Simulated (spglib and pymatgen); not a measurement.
The cell below is in an arbitrary setting: basis, origin, orientation and order of atoms are not standard.

```
Sr2P7I
1.0
  -11.44573     7.46738    -3.83362
    5.65840     0.23535   -16.43538
    7.47206    -7.06085    -9.78651
I P Sr
4 28 8
Cartesian
 -3.19690   2.84389 -17.51042
 -3.45938   4.10811 -11.45374
 -7.26347   4.85073  -6.62384
  3.73190  -1.01318 -11.46018
  5.82969  -0.92592 -17.55343
  0.75020   1.74920 -22.15633
 -1.16393   3.52388 -14.56144
  0.87879   0.73576 -13.96981
 -2.35443   1.35684  -8.94511
  9.31935  -4.43114 -23.29113
 -4.30546   1.16535 -13.84288
  0.99580   1.34374  -9.96789
  7.61528  -3.22909 -22.66454
  6.81487  -4.39343 -18.92933
  3.83378  -1.73111 -15.03313
 -0.12156   0.52738 -19.14545
 -4.26240   5.72096 -19.89177
 -2.99958   2.15950  -3.02678
 -0.67093   1.42977 -15.29421
  0.09618  -0.60360 -10.15730
 -1.33080  -0.51626  -8.51489
  0.23087   3.23888 -16.33305
  1.37116  -0.83990 -19.88009
 -5.47429   5.95849 -18.12761
  0.57009   2.36999 -20.07700
  4.71200   0.33862 -14.70114
  8.38181  -5.26013 -17.52975
  3.25062   0.42101 -20.08749
  4.02260  -3.87648  -8.85238
  4.01806  -2.06550 -17.15246
 -0.03932   0.07838  -6.86568
  1.96546  -0.01160 -21.91135
 -1.65916   1.32471 -12.06204
  1.20616  -1.11823  -4.12392
  2.14310   0.50691 -16.89364
  2.63490  -1.05881  -8.27385
  0.68549  -2.30045 -12.85429
 -4.96942   4.21679 -14.70784
  5.61109  -4.51149 -15.77155
 -5.29642   2.69523  -8.71327
```

Q: Reduce this cell to its standard setting and name the space group.

A: Cubic, point group 23, Pearson symbol cP40; the primitive cell holds 40 atoms. Sites, in one of the equivalent choices of origin:

Space group P2₁3 (No. 198); a = 10.0365 Å, b = 10.0365 Å, c = 10.0365 Å, α = 90.00°, β = 90.00°, γ = 90.00°

```tsv
atom	site	symmetry	x	y	z
Sr	4a	.3.	0.3456	0.3456	0.3456
Sr	4a	.3.	0.5981	0.5981	0.5981
P	4a	.3.	0.7810	0.7810	0.7810
P	12b	1	0.1426	0.1920	0.5365
P	12b	1	0.0303	0.3575	0.4591
I	4a	.3.	0.1517	0.1517	0.1517
```

The structure is the DFT-relaxed one (GGA, GGA+U or r2SCAN) of Materials Project entry mp-1195270. Worked out with spglib and pymatgen to 0.01 Å.
